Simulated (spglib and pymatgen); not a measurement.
## K₂Co(PO₃)₄ structure problem

```cif
data_Co4K8O48P16
_chemical_formula_sum 'K8 Co4 P16 O48'
_space_group_name_H-M_alt 'Cc'
_space_group_IT_number 9
_space_group_name_Hall 'C -2yc'
_cell_length_a 11.27192
_cell_length_b 12.74551
_cell_length_c 7.77578
_cell_angle_alpha 90.000
_cell_angle_beta 102.785
_cell_angle_gamma 90.000
loop_
_atom_site_label
_atom_site_type_symbol
_atom_site_symmetry_multiplicity
_atom_site_Wyckoff_symbol
_atom_site_fract_x
_atom_site_fract_y
_atom_site_fract_z
_atom_site_occupancy
K1 K 4 a 0.13280 0.62580 0.07990 1
K2 K 4 a 0.33660 0.13380 0.41570 1
Co1 Co 4 a 0.00040 0.15370 0.24950 1
P1 P 4 a 0.39380 0.42390 0.33490 1
P2 P 4 a 0.16640 0.33820 0.07420 1
P3 P 4 a 0.31960 0.18720 0.91920 1
P4 P 4 a 0.11230 0.07700 0.67970 1
O1 O 4 a 0.07570 0.58450 0.47850 1
O2 O 4 a 0.13380 0.26360 0.20670 1
O3 O 4 a 0.28480 0.40490 0.16590 1
O4 O 4 a 0.21620 0.72450 0.42180 1
O5 O 4 a 0.38980 0.22260 0.78490 1
O6 O 4 a 0.38750 0.15490 0.09770 1
O7 O 4 a 0.23560 0.08860 0.83290 1
O8 O 4 a 0.12090 0.14780 0.52770 1
O9 O 4 a 0.09900 0.03960 0.15500 1
O10 O 4 a 0.00920 0.12500 0.77130 1
O11 O 4 a 0.37440 0.35660 0.48580 1
O12 O 4 a 0.40270 0.54110 0.35300 1
```

Task: Compute the powder pattern for Co Kα radiation (λ = 1.79026 Å).

Result: Simulated powder pattern, Co Kα, λ = 1.79026 Å (kinematic, ideal powder, no thermal factors, no anomalous dispersion; the 30 strongest lines at most, above 1 %, up to 2θ = 90°):

```
2θ (°)  d (Å)  I/Imax (%)       hkl
------  -----  ----------  --------
12.35   8.324         100     (110)
16.15   6.373         9.4     (020)
19.87   5.189          18     (111)
26.28   3.938          43  (-2 2 1)
28.06   3.692          53  (-1 1 2)
29.45   3.522          15     (310)
29.60   3.504         8.5  (-2 0 2)
29.72   3.490          23  (-3 1 1)
30.51   3.402          40     (131)
31.96   3.251          16     (112)
32.63   3.186          42     (040)
33.90   3.071         9.0  (-2 2 2)
35.87   2.907          15  (-3 1 2)
36.53   2.856          41  (-1 3 2)
36.73   2.841          61     (202)
37.64   2.775          54     (330)
37.86   2.759          16  (-3 3 1)
38.02   2.748          14     (400)
38.90   2.688         7.8  (-2 4 1)
41.89   2.504          12  (-4 0 2)
44.91   2.344         6.9     (312)
45.53   2.313          11     (113)
49.94   2.120         8.1     (242)
53.16   2.001         7.8  (-4 2 3)
54.09   1.969          22  (-4 4 2)
65.29   1.659         8.5     (134)
65.71   1.650         9.0  (-2 4 4)
67.09   1.620          11  (-4 6 2)
67.47   1.612          10     (532)
67.49   1.611         6.5  (-5 1 4)
```

The structure is the DFT-relaxed one (GGA, GGA+U or r2SCAN) of Materials Project entry mp-540548. Analysis: spglib and pymatgen, 0.01 Å.
